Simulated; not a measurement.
## A self-consistent single point of Bi (P-1, 2 atoms in the cell) with the unnamed code

Computed with PBE (plane waves, PAW; the unnamed code).

Input as run:

Input for the unnamed code:
```yaml
crystal:
  lattice:
    - [0.000000, 3.252952, 3.252952]
    - [3.252952, 0.000000, 3.252952]
    - [3.252952, 3.252952, 0.000000]
  atoms:
    - { symbol: Bi, position: [0.746780, 0.757116, 0.749798] }
    - { symbol: Bi, position: [0.503220, 0.492884, 0.500202] }
kpoints:
  mp_grid:
    grid: [7, 7, 7]
hamiltonian:
  xc: pbe
  pseudopotentials:
    kind: paw
scf:
  occupations:
    method: cold
    width: 0.2
output:
  forces: true
  eigenvalues: true
  stress: true
```

Output (repeated stretches shortened):

```
WARN basis.ecutwfc = 420 eV, the default
WARN dft: RAYON_NUM_THREADS=1 ignored (pool sized by the plan → 1); use --threads N
Pseudopotentials: kind: paw
Pseudopotential: Bi, paw, valence charge 15
Crystal: 2 atoms, lattice volume = 68.844 Å³
Basis set: ecut = 420 eV, 1363 PW (Γ), exchange–correlation on 64×64×64 points (8 copies of the dense FFT grid, shifted against one another)
Bands: 19, of which v1, the nominal top of the filled ones, is band 15 counted from 1 (14 counted from 0)
Symmetry: 2 space group operations
Space group: P-1 (ITA 2), of the structure as read, at distance tolerance 4.1e-5 Å
k-points: 172 of 343
Initial density: superposition of atomic densities (neutral atoms: chi_scale 0, normalization atom), corrected by the library's trained network
Initial wavefunctions: pseudopotential atomic-orbital guess
Eigensolver: davidson
Functional: x = pbe(κ = 0.804, μ = 0.2195149727645171), c = pbe(β = 0.06672455060314922)
SCF iter   1: F=—  HF=-24791.332104 eV  |F-HF|=—  |Δ(HF+E_count)|=         —  Δρ=1.12e-3  dr2=1.31e-3  ethr=1.77e-3  ⟨swp⟩=5.3  Hψ=15158  notcnv=0
all-band conjugate gradients solve this SCF's bands
preconditioner: auto → LDOS
SCF iter   2: F=—  HF=-24791.333303 eV  |F-HF|=—  |Δ(HF+E_count)|=   1.20e-3  S|Δr|=    0.00e0  Δρ=5.04e-4  dr2=2.50e-4  ethr=4.37e-6  ⟨swp⟩=2.7  Hψ=7671  notcnv=0
SCF iter   3: F=—  HF=-24791.333342 eV  |F-HF|=—  |Δ(HF+E_count)|=   3.90e-5  S|Δr|=    0.00e0  Δρ=4.13e-4  dr2=1.80e-4  ethr=8.34e-7  ⟨swp⟩=2.0  Hψ=5883  notcnv=0
SCF iter   4: F=—  HF=-24791.333289 eV  |F-HF|=—  |Δ(HF+E_count)|=   5.25e-5  S|Δr|=    0.00e0  Δρ=6.56e-5  dr2=3.91e-6  ethr=6.01e-7  ⟨swp⟩=2.0  Hψ=5853  notcnv=0
SCF iter   5: F=—  HF=-24791.333295 eV  |F-HF|=—  |Δ(HF+E_count)|=   5.80e-6  S|Δr|=    0.00e0  Δρ=2.55e-5  dr2=3.90e-7  ethr=1.30e-8  ⟨swp⟩=2.0  Hψ=5908  notcnv=0
SCF iter   6: F=-24791.333295 eV  HF=-24791.333295 eV  |F-HF|=2.82e-8  |Δ(HF+E_count)|=   5.57e-8  S|Δr|=    0.00e0  Δρ=4.40e-6  dr2=1.04e-8  ethr=3.33e-10  ⟨swp⟩=7.1  Hψ=17728  notcnv=0
SCF 1 converged in 6 iterations: F = -24791.333295 eV  dr2 = 1.04e-8
SCF converged after 6 iterations
Stability not checked (fill_not_monotonic)
Free energy (F): -24791.333295 eV
Harris-Foulkes:  -24791.333295 eV  (|F-HF|=2.82e-8)
Internal energy: -24791.322928 eV  (E = F + TS)
E sigma→0 (E₀):  -24791.329839 eV
Entropy (-TS):   -0.010368 eV (-5.184 meV/atom)
Fermi energy:    10.583786 eV
Step filling:    the computed levels leave a gap of 0.0036 eV = 0.0 smearing widths
--- Per-component energies (eV) ---
  E_band       = -212.688208
  E_kinetic    = 614.242422
  E_local      = -3338.276764  (includes V_loc(G=0)·N_el)
  E_nonlocal   = 1118.501082
  E_hartree    = 1127.991511
  E_xc         = -306.591239
  E_vxc        = -293.795176  (∫ρ·V_xc dr)
  E_paw        = -21324.905976  (= ΣΔE_a)
  E_vpaw       = -569.339486  (= ΣTr[D̂ρ^β])
  E_aug_tail   = -0.000872  (compensation charges beyond the density's cutoff)
  E_ewald      = -2682.283093
  E_smearing   = -0.010368  (= −TS)
  E_closure    = -0.000000  (closes the sum)
  Σ components = -24791.333295   (vs F -24791.333295, Δ=0.00e0)
--- Forces (eV/Å), atoms counted from 1 ---
  atom   1  Bi    -0.40451904     0.21853767    -0.24239602
  atom   2  Bi     0.40451904    -0.21853767     0.24239602
  max |Σ_I F_I| component: 0.00e0 eV/Å
--- Stress (GPa, compression-positive) ---
       20.974838      -1.420717       1.256049
       -1.420717      21.152296      -2.475407
        1.256049      -2.475407      21.134646
  P = ⅓ Tr σ = 21.0873 GPa (210.873 kbar)
  The stress holds the Pulay correction. Without it, at fixed plane waves, as pw.x and ABINIT print it: P = 21.0523 GPa
--- Band table (eV; the first three rows and the last of 172) ---
  k-point 0: bands = ["-13.0759", "-13.0229", "-13.0065", "-12.9341", "-12.9322", "-12.4934", "-12.4899", "-12.4746", "-12.4712", "-12.4712", "-4.1292", "4.0458", "8.5525", "8.8355", "8.9279", "11.0644", "11.1512", "11.4249", "13.5524"]
  k-point 1: bands = ["-13.0903", "-13.0249", "-13.0194", "-12.9083", "-12.9071", "-12.5262", "-12.5176", "-12.4997", "-12.4444", "-12.4331", "-3.9381", "3.3267", "8.2613", "8.5232", "8.5728", "11.4970", "11.6496", "11.8606", "14.6353"]
  k-point 2: bands = ["-13.1117", "-13.0447", "-13.0098", "-12.8692", "-12.8688", "-12.5597", "-12.5516", "-12.5240", "-12.4225", "-12.4066", "-3.4088", "1.8719", "7.7640", "7.9417", "8.0388", "12.0804", "12.4417", "13.3831", "15.3246"]
  k-point 171: bands = ["-13.1303", "-13.0800", "-12.9386", "-12.8304", "-12.8243", "-12.6237", "-12.5928", "-12.5735", "-12.3948", "-12.3794", "-2.5449", "0.4021", "6.1666", "7.2512", "9.0615", "12.1789", "13.1376", "14.9588", "16.5136"]
```

The run converged in 6 iterations.

The starting cell was generated: these elements placed on a structure prototype, without a prior relaxation; it need not be a known phase or ordering of this composition. Its atoms were displaced at random. Spin-orbit coupling is off. With a pressure of about 21 GPa the cell is away from its equilibrium volume at this level. The unnamed code's pressure includes its estimate of the finite-basis (Pulay) stress.
